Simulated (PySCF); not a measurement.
Members of the series nitrenes, diatomics and small unsaturated species; each row names its spin state. Isolated molecules, 0 K electronic values unless said otherwise. One relaxed conformer stands for each flexible species; it need not be the lowest. Strings in code marks are SMILES.

Level of theory: B3LYP-D3(BJ)/def2-TZVP in PySCF. B3LYP has the VWN-RPA correlation part, as in Gaussian. 

| species | highest occupied spin orbital (eV) | dipole moment (D) |
|---|---|---|
| multiplicity 3 (`[C]=C` (excited triplet)) | -6.19 | 0.65 |
| multiplicity 1 (`[GaH]` (lower singlet)) | – | 0.55 |
| multiplicity 3 (`[O+]#[Si-]` (excited triplet)) | -4.70 | 2.61 |
| multiplicity 3 (`C#C` (excited triplet)) | -6.09 | 1.21 |
| multiplicity 1 (`C=N` (lower singlet)) | – | 2.01 |
| multiplicity 1 (`[SiH+]` (lower singlet)) | – | – |
